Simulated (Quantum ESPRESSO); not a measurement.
Worked example: self-consistent single point of the (001) slab of P (cut from a parent of space group no. 64; 4 atoms in the cell) in Quantum ESPRESSO.

Method of the run: PBE, PseudoDojo standard norm-conserving (PBE) pseudopotentials (plane waves; Quantum ESPRESSO).

```yaml
crystal:
  lattice:
    - [5.46767, 0.00000, 0.00000]
    - [-9.94343, 3.14053, 0.00000]
    - [0.00000, 0.00000, 17.65550]
  atoms:
    - { symbol: P, position: [0.00000, 0.89830, 0.60352] }
    - { symbol: P, position: [0.00000, 0.60170, 0.48011] }
    - { symbol: P, position: [0.00000, 0.39830, 0.51989] }
    - { symbol: P, position: [0.00000, 0.10170, 0.39648] }
```

Reference input (self-consistent single point, DFT, PBE, plane waves, PseudoDojo standard norm-conserving (PBE) pseudopotentials): ecutwfc = 45 Ry; occupations = smearing; smearing = fd; degauss = 0.0036749 Ry; mixing_mode = local-TF; potentials = {P: P.upf}; K_POINTS = automatic 6 6 1 0 0 0; conv_thr = 1e-08 Ry; mixing_beta = 0.3. This run's input differs from it in these lines:

```diff
@@ -11,3 +11,3 @@
    ntyp = 1
-   ecutwfc = 45
+   ecutwfc = 22
    occupations = 'smearing'
```

Output, abridged:

```
     Self-consistent Calculation

     iteration #  1     ecut=    22.00 Ry     beta= 0.30

     Threshold (ethr) on eigenvalues was too large:
     Diagonalizing with lowered threshold

     negative rho (up, down):  2.866E-05 0.000E+00

     total energy              =     -55.26074310 Ry
     estimated scf accuracy    <       0.05888488 Ry

     iteration #  2     ecut=    22.00 Ry     beta= 0.30

     total energy              =     -55.24939511 Ry
     estimated scf accuracy    <       0.03784158 Ry

     iteration #  3     ecut=    22.00 Ry     beta= 0.30

     total energy              =     -55.25188744 Ry
     estimated scf accuracy    <       0.00281892 Ry

   [... 9 blocks of this kind left out ...]

     iteration # 13     ecut=    22.00 Ry     beta= 0.30

     negative rho (up, down):  4.924E-07 0.000E+00

     total energy              =     -55.25198918 Ry
     estimated scf accuracy    <       0.00000002 Ry

     iteration # 14     ecut=    22.00 Ry     beta= 0.30
     End of self-consistent calculation

     the Fermi energy is    -2.4244 ev

!    total energy              =     -55.25198919 Ry
     estimated scf accuracy    <          7.1E-09 Ry
     smearing contrib. (-TS)   =      -0.00176139 Ry
     internal energy E=F+TS    =     -55.25022780 Ry

     convergence has been achieved in  14 iterations

     Forces acting on atoms (cartesian axes, Ry/au):

     atom    1 type  1   force =     0.01879667   -0.00595071   -0.02418053
     atom    2 type  1   force =    -0.01437210    0.00455379   -0.04467007
     atom    3 type  1   force =     0.01437210   -0.00455379    0.04467007
     atom    4 type  1   force =    -0.01879667    0.00595071    0.02418053

     Total force =     0.079952     Total SCF correction =     0.000133

          total   stress  (Ry/bohr**3)                   (kbar)     P=      -11.31
  -0.00001890  -0.00003249   0.00007255           -2.78       -4.78       10.67
  -0.00003249  -0.00011160  -0.00002291           -4.78      -16.42       -3.37
   0.00007255  -0.00002291  -0.00010019           10.67       -3.37      -14.74

   JOB DONE.
```

The run converged in 14 iterations. Against the reference run the free energy goes up by 74.5 meV/atom and the largest force moves little (1.216 to 1.212 eV/Å).

The starting cell has typed, rounded lattice constants, without a prior relaxation at this level. The slab is cut from that crystal, and its faces are unrelaxed. Its lattice was rescaled by up to half a per cent. Spin polarisation is off, though cut faces can carry moments; the slab shows no gap. Forces in this geometry exceed 1 eV/Å.
